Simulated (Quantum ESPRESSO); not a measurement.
**A self-consistent single point of ZnO (P6_3mc, 4 atoms in the cell) with Quantum ESPRESSO**

Method: PBE, PSlibrary PAW (PBE) pseudopotentials (plane waves; Quantum ESPRESSO).

The input file:

```fortran
&control
 calculation = 'scf'
 prefix = 'ZnO'
 outdir = './tmp/'
 pseudo_dir = './'
 tprnfor = .true.
 tstress = .true.
/
&system
 ibrav = 0
 celldm(1) = 5.98005607
 nat = 4
 ntyp = 2
 ecutwfc = 55
 ecutrho = 330
 occupations = 'fixed'
 nbnd = 22
/
&electrons
 conv_thr = 1.0e-11
 mixing_beta = 0.7
/
ATOMIC_SPECIES
Zn    65.3800  Zn.pbe-dn-kjpaw_psl.1.0.0.UPF
O     15.9990  O.pbe-n-kjpaw_psl.0.1.UPF
ATOMIC_POSITIONS crystal
Zn    0.66666667    0.33333333    0.50059000
Zn    0.33333333    0.66666667    0.00059000
O     0.66666667    0.33333333    0.87972000
O     0.33333333    0.66666667    0.37972000
K_POINTS automatic
10 10 5  0 0 0
CELL_PARAMETERS alat
   1.00000000     0.00000000     0.00000000
  -0.50000000     0.86602540     0.00000000
   0.00000000     0.00000000     1.61306647
```

Log, with long lists cut:

```
     file Zn.pbe-dn-kjpaw_psl.1.0.0.UPF: wavefunction(s)  4S 3D renormalized
     file O.pbe-n-kjpaw_psl.0.1.UPF: wavefunction(s)  2P renormalized
     Message from routine setup:
     using ibrav=0 with symmetry is DISCOURAGED, use correct ibrav instead
     G-vector sticks info
     --------------------
     sticks:   dense  smooth     PW     G-vecs:    dense   smooth      PW
     Sum         817     547    163                30235    16431    2719

     bravais-lattice index     =            0
     lattice parameter (alat)  =       5.9801  a.u.
     unit-cell volume          =     298.7436 (a.u.)^3
     number of atoms/cell      =            4
     number of atomic types    =            2
     number of electrons       =        36.00
     number of Kohn-Sham states=           22
     kinetic-energy cutoff     =      55.0000  Ry
     charge density cutoff     =     330.0000  Ry
     scf convergence threshold =      1.0E-11
     mixing beta               =       0.7000
     number of iterations used =            8  plain     mixing
     Exchange-correlation= SLA  PW   PBX  PBC
                           (   1   4   3   4   0   0   0)

     crystal axes: (cart. coord. in units of alat)
               a(1) = (   1.000000   0.000000   0.000000 )
               a(2) = (  -0.500000   0.866025   0.000000 )
               a(3) = (   0.000000   0.000000   1.613066 )

     reciprocal axes: (cart. coord. in units 2 pi/alat)
               b(1) = (  1.000000  0.577350 -0.000000 )
               b(2) = (  0.000000  1.154701  0.000000 )
               b(3) = (  0.000000 -0.000000  0.619937 )

     ./Zn.pbe-dn-kjpaw_psl.1.0.0.UPF
     Pseudo is Projector augmented-wave + core cor, Zval = 12.0
     Shape of augmentation charge: PSQ
     Using radial grid of 1201 points,  6 beta functions with:
     Q(r) pseudized with 0 coefficients

     ./O.pbe-n-kjpaw_psl.0.1.UPF
     Pseudo is Projector augmented-wave + core cor, Zval =  6.0
     Shape of augmentation charge: BESSEL
     Using radial grid of 1095 points,  4 beta functions with:
     Q(r) pseudized with 0 coefficients

     atomic species   valence    mass     pseudopotential
     Zn               12.00    65.38000     Zn( 1.00)
     O                 6.00    15.99900     O ( 1.00)

     12 Sym. Ops. (no inversion) found ( 6 have fractional translation)

   Cartesian axes

     site n.     atom                  positions (alat units)
         1        Zn     tau(   1) = (   0.5000000   0.2886751   0.8074849  )
         2        Zn     tau(   2) = (  -0.0000000   0.5773503   0.0009517  )
         3        O      tau(   3) = (   0.5000000   0.2886751   1.4190468  )
         4        O      tau(   4) = (  -0.0000000   0.5773503   0.6125136  )

     number of k points=    42
                       cart. coord. in units 2pi/alat
        k(    1) = (   0.0000000   0.0000000   0.0000000), wk =   0.0040000
        k(    2) = (   0.0000000   0.0000000   0.1239875), wk =   0.0080000
        k(    3) = (   0.0000000   0.0000000   0.2479749), wk =   0.0080000
   [... 39 lines left out ...]

     Dense  grid:    30235 G-vectors     FFT dimensions: (  36,  36,  60)

     Smooth grid:    16431 G-vectors     FFT dimensions: (  30,  30,  48)

     Initial potential from superposition of free atoms

     starting charge      35.9929, renormalised to      36.0000

     Self-consistent Calculation

     iteration #  1     ecut=    55.00 Ry     beta= 0.70
     Davidson diagonalization with overlap
     ethr =  1.00E-02,  avg # of iterations =  3.0

     total energy              =    -570.54113911 Ry
     estimated scf accuracy    <       0.71694299 Ry

     iteration #  2     ecut=    55.00 Ry     beta= 0.70
     Davidson diagonalization with overlap
     ethr =  1.99E-03,  avg # of iterations =  3.0

     total energy              =    -570.72226219 Ry
     estimated scf accuracy    <       0.85298827 Ry

     iteration #  3     ecut=    55.00 Ry     beta= 0.70
     Davidson diagonalization with overlap
     ethr =  1.99E-03,  avg # of iterations =  2.0

     total energy              =    -570.88350569 Ry
     estimated scf accuracy    <       0.00916991 Ry

   [... 8 blocks of this kind left out ...]

     iteration # 12     ecut=    55.00 Ry     beta= 0.70
     Davidson diagonalization with overlap
     ethr =  1.63E-13,  avg # of iterations =  2.4

     total energy              =    -570.88892006 Ry
     estimated scf accuracy    <          3.9E-11 Ry

     iteration # 13     ecut=    55.00 Ry     beta= 0.70
     Davidson diagonalization with overlap
     ethr =  1.09E-13,  avg # of iterations =  2.0

     End of self-consistent calculation

          k = 0.0000 0.0000 0.0000 (  2033 PWs)   bands (ev):

   -10.2851  -9.4475   2.1911   2.3593   2.3593   2.4140   2.5766   2.5766
     3.7866   3.7866   4.0360   4.0360   4.3381   7.5646   7.5646   8.3297
     8.4456   8.4456   9.3203  13.9280  16.8622  21.7046

          k = 0.0000 0.0000 0.1240 (  2033 PWs)   bands (ev):

   -10.2097  -9.5323   2.0901   2.3211   2.3706   2.3706   2.5455   2.5455
     3.8189   3.8189   4.0218   4.0218   4.7481   7.6307   7.6499   7.6499
     8.3631   8.3631  10.1553  13.5626  17.1819  21.7088

   [... 40 blocks of this kind left out ...]

     highest occupied, lowest unoccupied level (ev):     8.4456    9.3203

!    total energy              =    -570.88892006 Ry
     estimated scf accuracy    <          6.3E-14 Ry

     The total energy is the sum of the following terms:
     one-electron contribution =    -142.22689123 Ry
     hartree contribution      =     113.96301152 Ry
     xc contribution           =    -109.68884797 Ry
     ewald contribution        =    -223.08750687 Ry
     one-center paw contrib.   =    -209.84868551 Ry

     convergence has been achieved in  13 iterations

     Forces acting on atoms (cartesian axes, Ry/au):

     atom    1 type  1   force =     0.00000000    0.00000000    0.00008455
     atom    2 type  1   force =     0.00000000    0.00000000    0.00008455
     atom    3 type  2   force =     0.00000000    0.00000000   -0.00008455
     atom    4 type  2   force =     0.00000000    0.00000000   -0.00008455

     Total force =     0.000169     Total SCF correction =     0.000000

          total   stress  (Ry/bohr**3)                   (kbar)     P=      163.81
   0.00111272  -0.00000000  -0.00000000          163.69       -0.00       -0.00
  -0.00000000   0.00111272  -0.00000000           -0.00      163.69       -0.00
  -0.00000000  -0.00000000   0.00111525           -0.00       -0.00      164.06

   JOB DONE.
```

The run converged in 13 iterations.

The starting cell comes from a database of computed structures (which also holds hypothetical and non-ambient phases and stackings), without a prior relaxation at this level. Its lattice was rescaled by a random factor within 2.5 % of one. With a pressure of about 16 GPa the cell is away from its equilibrium volume at this level.
